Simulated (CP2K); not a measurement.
CP2K 2026.2, DFT, PBE, Gaussian and plane waves, DZVP-MOLOPT bases, GTH-PBE potentials: PbS, long cell, atoms displaced (from the phase in space group 12, mp-726184) (S4Pb4), 8 atoms. Basis and mesh were picked for this test and aren't claimed converged.

- cell = 4.22, 4.22, 33.13 Å; 93.1, 93.1, 90°
- distance to the nearest atom = 2.64 to 2.75 Å
- task = scf
- basis = S=DZVP-MOLOPT-SR-GTH-q6 Pb=DZVP-MOLOPT-SR-GTH-q4
- GLOBAL/RUN_TYPE = ENERGY_FORCE
- GLOBAL/PRINT_LEVEL = LOW
- QS/METHOD = GPW
- QS/EPS_DEFAULT = 1e-12
- MGRID/CUTOFF = 280 Ry
- MGRID/REL_CUTOFF = 50 Ry
- SCF/SCF_GUESS = ATOMIC
- SCF/EPS_SCF = 1e-06
- SCF/MAX_SCF = 150
- SCF/DIAGONALIZATION/ALGORITHM = STANDARD
- SCF/ADDED_MOS = 6
- SCF/SMEAR/METHOD = FERMI_DIRAC
- SCF/SMEAR/ELECTRONIC_TEMPERATURE = [K] 300
- KPOINTS/SCHEME = MONKHORST-PACK 4 4 1
- KPOINTS/GAMMA_CENTERED = T
- GLOBAL/PREFERRED_DIAG_LIBRARY = ELPA (default)
- MGRID/NGRIDS = 4 (default)
- basis functions = 104

One run each.

All on 2 ranks. Base settings, kept where nothing else is said: SCF/MIXING/METHOD = BROYDEN_MIXING, SCF/MIXING/ALPHA = 0.4, SCF/MIXING/NBUFFER = 8, SCF/MIXING/NSKIP = 0 (default), SCF/MIXING/BETA = 0.5 (default), SCF/MIXING/NMIXING = 2 (default). The settings tried:
- SCF/MIXING/ALPHA = 0.3
- SCF/MIXING/ALPHA = 0.02
- SCF/MIXING/NSKIP = 2
- SCF/MIXING/BETA = 1
- SCF/MIXING/ALPHA = 0.8
- the base settings
- SCF/MIXING/NMIXING = 1
- SCF/MIXING/BETA = 1.5
- SCF/MIXING/METHOD = KERKER_MIXING
- SCF/MIXING/ALPHA = 0.1
- SCF/MIXING/NBUFFER = 14
- SCF/MIXING/METHOD = PULAY_MIXING
- SCF/MIXING/ALPHA = 0.2
- SCF/MIXING/NBUFFER = 2

Name the extremes by SCF steps: fewest, most, and any that don't converge.

Fewest SCF steps, with those close behind: the base settings (22); SCF/MIXING/NBUFFER = 14 (22); SCF/MIXING/NMIXING = 1 (22); SCF/MIXING/BETA = 1 (23); SCF/MIXING/ALPHA = 0.8 (24); SCF/MIXING/METHOD = PULAY_MIXING (24). Most among those that reach the base run's result: SCF/MIXING/METHOD = KERKER_MIXING (96). All converged.

```csv
setting,SCF steps,end
the base settings,22,converged
SCF/MIXING/NBUFFER = 14,22,converged
SCF/MIXING/NMIXING = 1,22,converged
SCF/MIXING/BETA = 1,23,converged
SCF/MIXING/ALPHA = 0.8,24,converged
SCF/MIXING/METHOD = PULAY_MIXING,24,converged
SCF/MIXING/NSKIP = 2,26,converged
SCF/MIXING/BETA = 1.5,26,converged
SCF/MIXING/ALPHA = 0.3,26,converged
SCF/MIXING/ALPHA = 0.2,30,converged
SCF/MIXING/NBUFFER = 2,30,converged
SCF/MIXING/ALPHA = 0.1,36,converged
SCF/MIXING/ALPHA = 0.02,63,converged
SCF/MIXING/METHOD = KERKER_MIXING,96,converged
```
